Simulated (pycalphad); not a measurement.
**Effect of Fe content in Al-Fe**

Source of the numbers: pycalphad with the COST 507 light-alloy database (1999); pressure 1 atm. These are 1990s assessments: newer ones move some temperatures and phases. Amounts are mole fractions of atoms.

One of these alloys has its liquidus at 1173 K, its solidus at 927 K, and holds FCC_A1 0.78, AL13FE4 0.22 at 925 K. Which?
A) Al-3.595Fe (wt.%)
B) Al-35.9Fe (wt.%)
C) Al-10.42Fe (wt.%)
D) Al-13.66Fe (wt.%)

C, Al-10.42Fe (wt.%). The others: Al-3.595Fe (wt.%), liquidus 1005, solidus 927; Al-13.66Fe (wt.%), liquidus 1227, solidus 927; Al-35.9Fe (wt.%), liquidus 1419, solidus 927

Database names, with the compositions (at.%) that they take in these runs: AL13FE4: Al 75 Fe 24. FCC_A1 is fcc.
